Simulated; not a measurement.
A geometry relaxed with r2SCAN-D4/def2-TZVP, charge 0, multiplicity 1:

```xyz
11

O      2.6386     0.2425    -0.0623
H      1.4292    -1.2375     0.5770
N      0.3837     0.2660    -0.4559
H     -1.5158     0.6541     1.3542
H     -0.7830    -1.3514     0.2838
C     -0.9007    -0.4037    -0.2623
H     -2.0132     1.2758    -0.0629
C      1.4052    -0.2879     0.0318
H      2.5401     1.0704    -0.5608
H     -1.3057    -0.6377    -1.2511
N     -1.8755     0.4037     0.4386
```

Problem. Write the SMILES of this molecule.

Solution. `NC/N=C/O`
